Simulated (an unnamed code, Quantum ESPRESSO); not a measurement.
# Screening and band shifts of 1T-PbSe2, 1 layer, part 3 of 5

Wanted: polarisability and gap of 1T-PbSe2, 1 layer against a perpendicular field.

Quantum ESPRESSO 7.5; plane-wave DFT, PBE, GBRV ultrasoft pseudopotentials; geometry and cross-check by the unnamed code with PAW datasets.

So far. Step 3 (Self-consistent run: no field): The run needed 10 iterations to bring the estimated error under 1e-09 Ry; the largest force on any atom, held or free, is 0.01 eV/Å. Step 4 (Potential by pp.x): The vacuum is flat to 0.1 meV/Å, so its level is well defined. Inside the slab the curve depends on the local part of the pseudopotentials; only the vacuum level has a meaning of its own.

## (5) Band structure: no field

A bands run reads the converged density and follows the path given under K_POINTS.

Contents of f0.bands.in:

```
&control
  prefix = 'f0.bands'
  outdir = './out'
  pseudo_dir = './pseudo'
  calculation = 'bands'
  tefield = .true.
  dipfield = .true.
/
&system
  ibrav = 0
  nat = 3
  ntyp = 2
  ecutwfc = 40
  ecutrho = 200
  occupations = 'smearing'
  smearing = 'fd'
  degauss = 0.004
  edir = 3
  emaxpos = 0.97
  eopreg = 0.04
  eamp = 0.0
  nbnd = 19
/
&electrons
  conv_thr = 1e-07
  mixing_beta = 0.4
  electron_maxstep = 120
  mixing_mode = 'local-TF'
/
ATOMIC_SPECIES
  Se  78.9710  se_pbe_v1.uspp.F.UPF
  Pb  207.2000  pb_pbe_v1.uspp.F.UPF
CELL_PARAMETERS angstrom
  3.99919591067177 0.00000000000000 -0.00000000000000
  -1.99959795533588 3.46340525335259 0.00000000000000
  -0.00000000000000 0.00000000000000 19.85750205020000
ATOMIC_POSITIONS crystal
  Se  0.666666666667 0.333333333333 0.415587110334
  Pb  -0.000000000000 -0.000000000000 0.499999992388
  Se  0.333333333333 0.666666666667 0.584412897278
K_POINTS crystal_b
4
  0.0000000000 0.0000000000 0.0000000000 14
  0.5000000000 0.0000000000 0.0000000000 14
  0.3333333333 0.3333333333 0.0000000000 14
  0.0000000000 0.0000000000 0.0000000000 1
```

On the command line:

```console
cp -r out/f0.save out/f0.bands.save
cp out/f0.xml out/f0.bands.xml
OMP_NUM_THREADS=1 mpirun -n 4 pw.x -nk 4 -in f0.bands.in > f0.bands.out
```

The log of the run:

```text
[banner, memory and clock lines left out]
Program PWSCF v.7.5 starts

          URL

     Presently no symmetry can be used with electric field

     Atomic positions and unit cell read from directory:
     ./out/f0.bands.save/

     G-vector sticks info

     bravais-lattice index     =            0
     lattice parameter (alat)  =       7.5574  a.u.
     unit-cell volume          =    1856.0822 (a.u.)^3
     number of atoms/cell      =            3
     number of atomic types    =            2
     number of electrons       =        26.00
     number of Kohn-Sham states=           19
     kinetic-energy cutoff     =      40.0000  Ry
     charge density cutoff     =     200.0000  Ry
     Exchange-correlation= SLA  PW   PBE  PBE
                           (   1   4   3   4   0   0   0)

     celldm(1)=   7.557385  celldm(2)=   0.000000  celldm(3)=   0.000000
     celldm(4)=   0.000000  celldm(5)=   0.000000  celldm(6)=   0.000000

     crystal axes: (cart. coord. in units of alat)
               a(1) = (   1.000000   0.000000  -0.000000 )
               a(2) = (  -0.500000   0.866025   0.000000 )
               a(3) = (  -0.000000   0.000000   4.965374 )

     reciprocal axes: (cart. coord. in units 2 pi/alat)
               b(1) = (  1.000000  0.577350  0.000000 )
               b(2) = ( -0.000000  1.154701 -0.000000 )
               b(3) = (  0.000000  0.000000  0.201395 )

     PseudoPot. # 1 for Se read from file:
     ./pseudo/se_pbe_v1.uspp.F.UPF
     Pseudo is Ultrasoft + core correction, Zval =  6.0
     Generated by new atomic code, or converted to UPF format
     Using radial grid of  877 points,  6 beta functions with:
                l(1) =   0
                l(2) =   0
                l(3) =   1
                l(4) =   1
                l(5) =   2
                l(6) =   2
     Q(r) pseudized with  8 coefficients,  rinner =    1.300   1.300   1.300
                                                       1.300   1.300

     PseudoPot. # 2 for Pb read from file:
     ./pseudo/pb_pbe_v1.uspp.F.UPF
     Pseudo is Ultrasoft + core correction, Zval = 14.0
     Generated by new atomic code, or converted to UPF format
     Using radial grid of  899 points,  6 beta functions with:
                l(1) =   0
                l(2) =   0
                l(3) =   1
                l(4) =   1
                l(5) =   2
                l(6) =   2
     Q(r) pseudized with  6 coefficients,  rinner =    1.000   1.000   1.000
                                                       1.000   1.000

     atomic species   valence    mass     pseudopotential
     Se                6.00    78.97100     Se( 1.00)
     Pb               14.00   207.20000     Pb( 1.00)

     No symmetry found

   Cartesian axes

     site n.     atom                  positions (alat units)
         1        Se     tau(   1) = (   0.5000000   0.2886751   2.0635453  )
         2        Pb     tau(   2) = (   0.0000000   0.0000000   2.4826868  )
         3        Se     tau(   3) = (  -0.0000000   0.5773503   2.9018284  )

     number of k points=    43  Fermi-Dirac smearing, width (Ry)=  0.0040
                       cart. coord. in units 2pi/alat
        k(    1) = (   0.0000000   0.0000000   0.0000000), wk =   0.0465116
        k(    2) = (   0.0357143   0.0206197   0.0000000), wk =   0.0465116
        k(    3) = (   0.0714286   0.0412393   0.0000000), wk =   0.0465116
        k(    4) = (   0.1071429   0.0618590   0.0000000), wk =   0.0465116
        k(    5) = (   0.1428571   0.0824786   0.0000000), wk =   0.0465116
        k(    6) = (   0.1785714   0.1030983   0.0000000), wk =   0.0465116
        k(    7) = (   0.2142857   0.1237179   0.0000000), wk =   0.0465116
        k(    8) = (   0.2500000   0.1443376   0.0000000), wk =   0.0465116
        k(    9) = (   0.2857143   0.1649572   0.0000000), wk =   0.0465116
        k(   10) = (   0.3214286   0.1855769   0.0000000), wk =   0.0465116
        k(   11) = (   0.3571429   0.2061965   0.0000000), wk =   0.0465116
        k(   12) = (   0.3928571   0.2268162   0.0000000), wk =   0.0465116
        k(   13) = (   0.4285714   0.2474358   0.0000000), wk =   0.0465116
        k(   14) = (   0.4642857   0.2680555   0.0000000), wk =   0.0465116
        k(   15) = (   0.5000000   0.2886751   0.0000000), wk =   0.0465116
        k(   16) = (   0.4880952   0.3092948   0.0000000), wk =   0.0465116
        k(   17) = (   0.4761905   0.3299144   0.0000000), wk =   0.0465116
        k(   18) = (   0.4642857   0.3505341   0.0000000), wk =   0.0465116
        k(   19) = (   0.4523810   0.3711537   0.0000000), wk =   0.0465116
        k(   20) = (   0.4404762   0.3917734   0.0000000), wk =   0.0465116
        k(   21) = (   0.4285714   0.4123930   0.0000000), wk =   0.0465116
        k(   22) = (   0.4166667   0.4330127   0.0000000), wk =   0.0465116
        k(   23) = (   0.4047619   0.4536324   0.0000000), wk =   0.0465116
        k(   24) = (   0.3928571   0.4742520   0.0000000), wk =   0.0465116
        k(   25) = (   0.3809524   0.4948717   0.0000000), wk =   0.0465116
        k(   26) = (   0.3690476   0.5154913   0.0000000), wk =   0.0465116
        k(   27) = (   0.3571429   0.5361110   0.0000000), wk =   0.0465116
        k(   28) = (   0.3452381   0.5567306   0.0000000), wk =   0.0465116
        k(   29) = (   0.3333333   0.5773503   0.0000000), wk =   0.0465116
        k(   30) = (   0.3095238   0.5361110   0.0000000), wk =   0.0465116
        k(   31) = (   0.2857143   0.4948717   0.0000000), wk =   0.0465116
        k(   32) = (   0.2619048   0.4536324   0.0000000), wk =   0.0465116
        k(   33) = (   0.2380952   0.4123930   0.0000000), wk =   0.0465116
        k(   34) = (   0.2142857   0.3711537   0.0000000), wk =   0.0465116
        k(   35) = (   0.1904762   0.3299144   0.0000000), wk =   0.0465116
        k(   36) = (   0.1666667   0.2886751   0.0000000), wk =   0.0465116
        k(   37) = (   0.1428571   0.2474358   0.0000000), wk =   0.0465116
        k(   38) = (   0.1190476   0.2061965   0.0000000), wk =   0.0465116
        k(   39) = (   0.0952381   0.1649572   0.0000000), wk =   0.0465116
        k(   40) = (   0.0714286   0.1237179   0.0000000), wk =   0.0465116
        k(   41) = (   0.0476190   0.0824786   0.0000000), wk =   0.0465116
        k(   42) = (   0.0238095   0.0412393   0.0000000), wk =   0.0465116
        k(   43) = (   0.0000000   0.0000000   0.0000000), wk =   0.0465116

     Dense  grid:    88405 G-vectors     FFT dimensions: (  36,  36, 180)

     Smooth grid:    63631 G-vectors     FFT dimensions: (  32,  32, 160)

     Check: negative core charge=   -0.000003

     The potential is recalculated from file :
[...]
k = 0.3571 0.2062 0.0000 (  7909 PWs)   bands (ev):

   -18.8001 -18.6493 -18.6485 -18.5880 -18.5878 -14.4499 -13.6816  -9.6582
    -5.6611  -4.2879  -3.9724  -2.9043  -2.4712  -1.8663   1.6370   3.0153
     3.1563   4.0907   4.5932

          k = 0.3929 0.2268 0.0000 (  7909 PWs)   bands (ev):

   -18.8119 -18.6519 -18.6479 -18.5831 -18.5828 -14.3046 -13.6531  -9.7949
    -5.8362  -4.3338  -4.0581  -2.8891  -2.4981  -2.0006   1.6353   2.9792
     3.1699   3.9630   4.8944

          k = 0.4286 0.2474 0.0000 (  7900 PWs)   bands (ev):

   -18.8207 -18.6539 -18.6476 -18.5797 -18.5787 -14.1768 -13.6449  -9.9049
    -5.9648  -4.3546  -4.1208  -2.8914  -2.5184  -2.0928   1.6266   2.9508
     3.1746   3.8531   5.2298

          k = 0.4643 0.2681 0.0000 (  7916 PWs)   bands (ev):

   -18.8261 -18.6551 -18.6476 -18.5775 -18.5761 -14.0833 -13.6514  -9.9765
    -6.0436  -4.3612  -4.1589  -2.9017  -2.5310  -2.1438   1.6180   2.9348
     3.1754   3.7791   5.5917

          k = 0.5000 0.2887 0.0000 (  7938 PWs)   bands (ev):

   -18.8280 -18.6556 -18.6476 -18.5768 -18.5751 -14.0475 -13.6573 -10.0014
    -6.0702  -4.3623  -4.1717  -2.9072  -2.5353  -2.1597   1.6146   2.9300
     3.1753   3.7529   5.9327

          k = 0.4881 0.3093 0.0000 (  7916 PWs)   bands (ev):

   -18.8274 -18.6553 -18.6483 -18.5768 -18.5754 -14.0448 -13.6565 -10.0029
    -6.0658  -4.3643  -4.1955  -2.9065  -2.5511  -2.1378   1.6386   2.9351
     3.1600   3.7661   5.9367

          k = 0.4762 0.3299 0.0000 (  7922 PWs)   bands (ev):

   -18.8257 -18.6544 -18.6504 -18.5769 -18.5763 -14.0369 -13.6540 -10.0076
    -6.0527  -4.3709  -4.2627  -2.9045  -2.5962  -2.0770   1.7081   2.9509
     3.1164   3.8056   5.9483

          k = 0.4643 0.3505 0.0000 (  7920 PWs)   bands (ev):

   -18.8228 -18.6538 -18.6529 -18.5778 -18.5771 -14.0240 -13.6502 -10.0155
    -6.0310  -4.3831  -4.3627  -2.9014  -2.6645  -1.9884   1.8158   2.9786
     3.0507   3.8717   5.9672

          k = 0.4524 0.3712 0.0000 (  7920 PWs)   bands (ev):

   -18.8189 -18.6585 -18.6508 -18.5797 -18.5774 -14.0062 -13.6452 -10.0263
    -6.0008  -4.4836  -4.4029  -2.8976  -2.7473  -1.8853   1.9507   2.9713
     3.0202   3.9651   5.9926

          k = 0.4405 0.3918 0.0000 (  7924 PWs)   bands (ev):

   -18.8140 -18.6645 -18.6482 -18.5821 -18.5778 -13.9840 -13.6395 -10.0401
    -5.9623  -4.6144  -4.4327  -2.8937  -2.8351  -1.7798   2.0991   2.8868
     3.0794   4.0861   6.0234

          k = 0.4286 0.4124 0.0000 (  7920 PWs)   bands (ev):

   -18.8082 -18.6715 -18.6451 -18.5848 -18.5782 -13.9578 -13.6337 -10.0565
    -5.9156  -4.7470  -4.4751  -2.9184  -2.8902  -1.6813   2.2458   2.8052
     3.1603   4.2348   6.0577

          k = 0.4167 0.4330 0.0000 (  7916 PWs)   bands (ev):

   -18.8016 -18.6794 -18.6416 -18.5879 -18.5787 -13.9282 -13.6284 -10.0751
    -5.8611  -4.8749  -4.5320  -2.9894  -2.8882  -1.5963   2.3763   2.7327
     3.2659   4.4104   6.0933

          k = 0.4048 0.4536 0.0000 (  7898 PWs)   bands (ev):

   -18.7944 -18.6881 -18.6377 -18.5912 -18.5792 -13.8959 -13.6246 -10.0953
    -5.7993  -4.9935  -4.6036  -3.0429  -2.8886  -1.5287   2.4813   2.6736
     3.3936   4.6110   6.1270

          k = 0.3929 0.4743 0.0000 (  7898 PWs)   bands (ev):

   -18.7866 -18.6973 -18.6335 -18.5946 -18.5798 -13.8615 -13.6231 -10.1163
    -5.7307  -5.0996  -4.6884  -3.0766  -2.8927  -1.4796   2.5584   2.6304
     3.5331   4.8324   6.1546

          k = 0.3810 0.4949 0.0000 (  7896 PWs)   bands (ev):

   -18.7784 -18.7068 -18.6292 -18.5982 -18.5804 -13.8259 -13.6249 -10.1369
    -5.6563  -5.1908  -4.7822  -3.0907  -2.9016  -1.4478   2.6037   2.6102
     3.6689   5.0665   6.1696

          k = 0.3690 0.5155 0.0000 (  7898 PWs)   bands (ev):

   -18.7700 -18.7165 -18.6247 -18.6018 -18.5810 -13.7899 -13.6313 -10.1556
    -5.5778  -5.2657  -4.8793  -3.0874  -2.9165  -1.4301   2.5926   2.6406
     3.7852   5.2983   6.1657

          k = 0.3571 0.5361 0.0000 (  7888 PWs)   bands (ev):

   -18.7614 -18.7261 -18.6203 -18.6054 -18.5815 -13.7543 -13.6433 -10.1711
    -5.4987  -5.3235  -4.9719  -3.0698  -2.9383  -1.4227   2.5951   2.6525
     3.8707   5.5002   6.1557

          k = 0.3452 0.5567 0.0000 (  7884 PWs)   bands (ev):

   -18.7528 -18.7354 -18.6162 -18.6090 -18.5818 -13.7202 -13.6620 -10.1816
    -5.4280  -5.3640  -5.0471  -3.0410  -2.9676  -1.4210   2.6086   2.6483
     3.9204   5.6317   6.1554

          k = 0.3333 0.5774 0.0000 (  7890 PWs)   bands (ev):

   -18.7442 -18.7442 -18.6125 -18.6125 -18.5820 -13.6884 -13.6883 -10.1854
    -5.3876  -5.3875  -5.0795  -3.0042  -3.0041  -1.4212   2.6301   2.6301
     3.9358   5.6714   6.1593

          k = 0.3095 0.5361 0.0000 (  7886 PWs)   bands (ev):

   -18.7596 -18.7276 -18.6190 -18.6071 -18.5812 -13.7664 -13.6350 -10.1675
    -5.4388  -5.3872  -4.9642  -3.0942  -2.9172  -1.4158   2.5616   2.6851
     3.8880   5.5842   6.0759

          k = 0.2857 0.4949 0.0000 (  7904 PWs)   bands (ev):

   -18.7713 -18.7123 -18.6247 -18.6052 -18.5791 -13.8794 -13.6007 -10.1090
    -5.5157  -5.3322  -4.7483  -3.1916  -2.8284  -1.3938   2.4726   2.7365
     3.7761   5.4233   5.8159

          k = 0.2619 0.4536 0.0000 (  7900 PWs)   bands (ev):

   -18.7782 -18.6988 -18.6292 -18.6060 -18.5769 -14.0236 -13.5898 -10.0088
    -5.5365  -5.2363  -4.5074  -3.2714  -2.7533  -1.3553   2.3912   2.7620
     3.6317   5.2354   5.4871

          k = 0.2381 0.4124 0.0000 (  7906 PWs)   bands (ev):

   -18.7802 -18.6873 -18.6325 -18.6081 -18.5765 -14.1911 -13.6044  -9.8722
    -5.4836  -5.1145  -4.2597  -3.3077  -2.7033  -1.3056   2.3375   2.7431
     3.4727   5.0169   5.1607

          k = 0.2143 0.3712 0.0000 (  7914 PWs)   bands (ev):

   -18.7771 -18.6781 -18.6343 -18.6106 -18.5786 -14.3718 -13.6437  -9.7100
    -5.3529  -4.9791  -4.0165  -3.2812  -2.6835  -1.2500   2.3149   2.6692
     3.3133   4.7710   4.8632

          k = 0.1905 0.3299 0.0000 (  7925 PWs)   bands (ev):

   -18.7694 -18.6716 -18.6347 -18.6130 -18.5833 -14.5557 -13.7040  -9.5357
    -5.1465  -4.8333  -3.7887  -3.1863  -2.6916  -1.1924   2.3039   2.5426
     3.1704   4.5121   4.5893

          k = 0.1667 0.2887 0.0000 (  7939 PWs)   bands (ev):

   -18.7579 -18.6678 -18.6337 -18.6151 -18.5902 -14.7339 -13.7798  -9.3635
    -4.8705  -4.6690  -3.5890  -3.0351  -2.7169  -1.1350   2.2627   2.3788
     3.0643   4.2545   4.3200

          k = 0.1429 0.2474 0.0000 (  7951 PWs)   bands (ev):

   -18.7439 -18.6668 -18.6314 -18.6169 -18.5980 -14.8991 -13.8642  -9.2059
    -4.5342  -4.4714  -3.4327  -2.8536  -2.7410  -1.0825   2.1529   2.2036
     2.9956   4.0104   4.0524

          k = 0.1190 0.2062 0.0000 (  7953 PWs)   bands (ev):

   -18.7288 -18.6683 -18.6279 -18.6196 -18.6046 -15.0459 -13.9503  -9.0722
    -4.2280  -4.1509  -3.3359  -2.7410  -2.6725  -1.0486   1.9696   2.0515
     2.9185   3.7885   3.8053

          k = 0.0952 0.1650 0.0000 (  7945 PWs)   bands (ev):

   -18.7144 -18.6718 -18.6243 -18.6235 -18.6081 -15.1703 -14.0311  -8.9668
    -3.9349  -3.7396  -3.3018  -2.7040  -2.5170  -1.0615   1.7218   1.9651
     2.7833   3.5940   3.6108

          k = 0.0714 0.1237 0.0000 (  7963 PWs)   bands (ev):

   -18.7020 -18.6764 -18.6297 -18.6186 -18.6092 -15.2694 -14.1007  -8.8898
    -3.5997  -3.3387  -3.3031  -2.6351  -2.4005  -1.1549   1.4167   1.9799
     2.6069   3.4290   3.4809

          k = 0.0476 0.0825 0.0000 (  7953 PWs)   bands (ev):

   -18.6928 -18.6809 -18.6340 -18.6139 -18.6093 -15.3413 -14.1542  -8.8386
    -3.3323  -3.2444  -2.9931  -2.5287  -2.3262  -1.3365   1.0850   2.0939
     2.4511   3.2931   3.3992

          k = 0.0238 0.0412 0.0000 (  7961 PWs)   bands (ev):

   -18.6872 -18.6841 -18.6366 -18.6105 -18.6093 -15.3848 -14.1877  -8.8098
    -3.3507  -2.9208  -2.8112  -2.3756  -2.2936  -1.5542   0.8071   2.2448
     2.3527   3.1895   3.3526

          k = 0.0000 0.0000 0.0000 (  8001 PWs)   bands (ev):

   -18.6853 -18.6853 -18.6374 -18.6093 -18.6092 -15.3994 -14.1992  -8.8005
    -3.3578  -2.7650  -2.7650  -2.2926  -2.2926  -1.6675   0.6945   2.3198
     2.3198   3.1449   3.3372

     XML data file, pseudopotentials, collected wavefunctions

[key lines of the parts left out:]
Dipole field         -0.0000 Ry au,
```

This step gave:

| Item | Value |
| --- | --- |
| gap by band count | 0.1185 eV |

Band numbers count within the set of bands kept for display. Electronic bands along the path, in eV, zero at the highest filled level of the SCF mesh; v1 is the highest filled band, c1 the lowest empty one:

```csv
point,v4,v3,v2,v1,c1,c2,c3,c4
Γ,-0.49,-0.49,-0.01,-0.01,0.61,2.97,4.60,4.60
halfway,-1.64,-1.32,-0.76,-0.09,0.94,3.82,5.21,5.28
M,-2.08,-1.89,-0.63,-0.26,0.12,3.89,5.21,5.45
halfway,-2.60,-2.25,-0.71,-0.61,0.68,4.65,5.01,5.54
K,-3.11,-2.80,-0.73,-0.73,0.86,4.91,4.91,6.21
halfway,-2.39,-1.31,-0.76,-0.44,1.14,4.54,4.66,5.34
Γ,-0.49,-0.49,-0.01,-0.01,0.61,2.97,4.60,4.60
```

An edge by band count lies at the Fermi level or within reach of the smearing, so that band is partly filled.

Along this path the valence top lies between Γ and M and the conduction bottom at M.

## (6) Self-consistent run: field 0.1 V/Å

eamp is the field in Hartree atomic units (1 a.u. = 51.42 V/Å). With dipfield on, it is the field in the vacuum beside an isolated sheet. The run starts from the density of the one before.

Contents of f1.in:

```
&control
  prefix = 'f1'
  outdir = './out'
  pseudo_dir = './pseudo'
  calculation = 'scf'
  tprnfor = .true.
  tefield = .true.
  dipfield = .true.
/
&system
  ibrav = 0
  nat = 3
  ntyp = 2
  ecutwfc = 40
  ecutrho = 200
  occupations = 'smearing'
  smearing = 'fd'
  degauss = 0.004
  edir = 3
  emaxpos = 0.97
  eopreg = 0.04
  eamp = 0.00194469
/
&electrons
  conv_thr = 1e-09
  mixing_beta = 0.4
  electron_maxstep = 120
  mixing_mode = 'plain'
  startingpot = 'file'
/
ATOMIC_SPECIES
  Se  78.9710  se_pbe_v1.uspp.F.UPF
  Pb  207.2000  pb_pbe_v1.uspp.F.UPF
CELL_PARAMETERS angstrom
  3.99919591067177 0.00000000000000 -0.00000000000000
  -1.99959795533588 3.46340525335259 0.00000000000000
  -0.00000000000000 0.00000000000000 19.85750205020000
ATOMIC_POSITIONS crystal
  Se  0.666666666667 0.333333333333 0.415587110334
  Pb  -0.000000000000 -0.000000000000 0.499999992388
  Se  0.333333333333 0.666666666667 0.584412897278
K_POINTS automatic
  12 12 1 0 0 0
```

On the command line:

```console
cp -r out/f0.save out/f1.save
OMP_NUM_THREADS=1 mpirun -n 4 pw.x -nk 4 -in f1.in > f1.out
```

The log of the run:

```text
[banner, memory and clock lines left out]
Program PWSCF v.7.5 starts
[...]
number of electrons       =        26.00
     number of Kohn-Sham states=           17
     kinetic-energy cutoff     =      40.0000  Ry
     charge density cutoff     =     200.0000  Ry
[...]
number of k points=    74  Fermi-Dirac smearing, width (Ry)=  0.0040
[...]
Dense  grid:    88405 G-vectors     FFT dimensions: (  36,  36, 180)
[...]
The initial density is read from file :
[...]
negative rho (up, down):  1.823E-02 0.000E+00
[...]
Starting wfcs are   17 randomized atomic wfcs
[...]
negative rho (up, down):  1.820E-02 0.000E+00
[...]
estimated scf accuracy    <       0.02191918 Ry
[...]
negative rho (up, down):  1.820E-02 0.000E+00
[...]
estimated scf accuracy    <       0.45201823 Ry
[...]
negative rho (up, down):  1.819E-02 0.000E+00
[...]
estimated scf accuracy    <       0.00002326 Ry
[...]
negative rho (up, down):  1.820E-02 0.000E+00
[...]
estimated scf accuracy    <       0.00000732 Ry
[...]
negative rho (up, down):  1.821E-02 0.000E+00
[...]
estimated scf accuracy    <       0.00000126 Ry
[...]
negative rho (up, down):  1.821E-02 0.000E+00
[...]
estimated scf accuracy    <       0.00000017 Ry
[...]
negative rho (up, down):  1.822E-02 0.000E+00
[...]
estimated scf accuracy    <       0.00000006 Ry
[...]
negative rho (up, down):  1.822E-02 0.000E+00
[...]
estimated scf accuracy    <          2.5E-09 Ry
[...]
negative rho (up, down):  1.823E-02 0.000E+00
[...]
Computed dipole along edir(3) :
        Dipole                0.0795 Ry au,          0.2019 Debye
        Dipole field          0.0005 Ry au,
        E field amplitude [Ha a.u.]:  1.9447E-03
        Potential amp.        0.1014 Ry
        Total length         36.0242 bohr
[...]
the Fermi energy is    -2.1660 ev
!    total energy              =    -251.36412636 Ry
     estimated scf accuracy    <          3.3E-10 Ry
     smearing contrib. (-TS)   =      -0.00063927 Ry
     internal energy E=F+TS    =    -251.36348709 Ry
[...]
one-electron contribution =    -691.26636990 Ry
     hartree contribution      =     352.73109360 Ry
     xc contribution           =    -122.70754858 Ry
     ewald contribution        =     209.87960407 Ry
     electric field correction =      -0.00026628 Ry
     convergence has been achieved in   9 iterations
     negative rho (up, down):  1.823E-02 0.000E+00
[...]
Total force =     0.001246     Total SCF correction =     0.000114
[...]
```

Read from the output:

| Property | Result |
| --- | --- |
| free energy | -3419.9832 eV |
| energy at zero smearing | -3419.9788 eV |
| Fermi energy | -2.166 eV |
| dipole along the normal | 0.04203 e·Å |
| valence top, on the run's zero | -2.264 eV |
| conduction bottom, on the run's zero | -2.146 eV |
| gap by band count | 0.1187 eV |

The dipole goes from -0.0000 to 0.0420 e Å, 0.4203 e Å per V/Å.

## (7) Potential by pp.x

Contents of f1.pot.in:

```
&inputpp
  prefix = 'f1'
  outdir = './out'
  filplot = 'f1.pot.dat'
  plot_num = 11
/
```

On the command line:

```console
OMP_NUM_THREADS=1 mpirun -n 4 pp.x -in f1.pot.in > f1.pot.out
```

This step gave:

```
slope of the potential above                                          : 0.1000 eV/Å
upper vacuum line continued to the top atoms, over the valence top    : 5.921 eV
slope of the potential below                                          : 0.09997 eV/Å
lower vacuum line continued to the bottom atoms, over the valence top : 6.135 eV
```

The slope in the vacuum is 0.100 eV/Å for an applied 0.10 V/Å, as it should be.

(Continued in part 4 of 5.)

[Logs are printed without paths, hosts, clocks, repeated set-up lines and the standing remarks that a program may print on its own settings, such as how far it seeks lower states.]

[Hosts, paths, dates, database ids (printed as entryN), source tags and the programs' standing remarks are cut or masked in the printed files.]

[Maps of the electrostatic potential energy from the unnamed code leave out the sawtooth potential of an applied field or a dipole correction, so their vacuum need not be flat; planar profiles and work functions include it.]
